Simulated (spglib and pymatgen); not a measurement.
Rb2MnO4: a form to analyse

```yaml
crystal:
  lattice:
    - [7.98610, 0.00000, 0.00000]
    - [0.00000, 6.02726, 0.00000]
    - [0.00000, 0.00000, 10.65346]
  atoms:
    - { symbol: Rb, position: [0.83552, 0.75000, 0.08931] }
    - { symbol: Rb, position: [0.16448, 0.25000, 0.91069] }
    - { symbol: Rb, position: [0.66448, 0.25000, 0.58931] }
    - { symbol: Rb, position: [0.33552, 0.75000, 0.41069] }
    - { symbol: Rb, position: [0.51524, 0.75000, 0.80453] }
    - { symbol: Rb, position: [0.48476, 0.25000, 0.19547] }
    - { symbol: Rb, position: [0.98476, 0.25000, 0.30453] }
    - { symbol: Rb, position: [0.01524, 0.75000, 0.69547] }
    - { symbol: Mn, position: [0.76718, 0.75000, 0.42035] }
    - { symbol: Mn, position: [0.23282, 0.25000, 0.57965] }
    - { symbol: Mn, position: [0.73282, 0.25000, 0.92035] }
    - { symbol: Mn, position: [0.26718, 0.75000, 0.07965] }
    - { symbol: O, position: [0.20447, 0.75000, 0.93199] }
    - { symbol: O, position: [0.79553, 0.25000, 0.06801] }
    - { symbol: O, position: [0.29553, 0.25000, 0.43199] }
    - { symbol: O, position: [0.70447, 0.75000, 0.56801] }
    - { symbol: O, position: [0.97258, 0.75000, 0.41654] }
    - { symbol: O, position: [0.02742, 0.25000, 0.58346] }
    - { symbol: O, position: [0.52742, 0.25000, 0.91654] }
    - { symbol: O, position: [0.47258, 0.75000, 0.08346] }
    - { symbol: O, position: [0.69200, 0.52867, 0.34954] }
    - { symbol: O, position: [0.30800, 0.47133, 0.65046] }
    - { symbol: O, position: [0.80800, 0.47133, 0.84954] }
    - { symbol: O, position: [0.19200, 0.52867, 0.15046] }
    - { symbol: O, position: [0.19200, 0.97133, 0.15046] }
    - { symbol: O, position: [0.80800, 0.02867, 0.84954] }
    - { symbol: O, position: [0.30800, 0.02867, 0.65046] }
    - { symbol: O, position: [0.69200, 0.97133, 0.34954] }
```

### Question
Give it as an XYZ file.

### Answer

```xyz
28
Lattice="7.9861 0.0000 0.0000 0.0000 6.0273 0.0000 0.0000 0.0000 10.6535" Properties=species:S:1:pos:R:3 pbc="T T T"
Rb     6.6725     4.5204     0.9515
Rb     1.3136     1.5068     9.7020
Rb     5.3066     1.5068     6.2782
Rb     2.6795     4.5204     4.3753
Rb     4.1148     4.5204     8.5710
Rb     3.8713     1.5068     2.0824
Rb     7.8644     1.5068     3.2443
Rb     0.1217     4.5204     7.4092
Mn     6.1268     4.5204     4.4782
Mn     1.8593     1.5068     6.1753
Mn     5.8524     1.5068     9.8049
Mn     2.1337     4.5204     0.8485
O      1.6329     4.5204     9.9289
O      6.3532     1.5068     0.7245
O      2.3601     1.5068     4.6022
O      5.6260     4.5204     6.0513
O      7.7671     4.5204     4.4376
O      0.2190     1.5068     6.2159
O      4.2120     1.5068     9.7643
O      3.7741     4.5204     0.8891
O      5.5264     3.1864     3.7238
O      2.4597     2.8408     6.9296
O      6.4528     2.8408     9.0505
O      1.5333     3.1864     1.6029
O      1.5333     5.8545     1.6029
O      6.4528     0.1728     9.0505
O      2.4597     0.1728     6.9296
O      5.5264     5.8545     3.7238
```

Coordinates from mp-505209 of the Materials Project (computed, not measured). (spglib and pymatgen; tolerance 0.01 Å.)
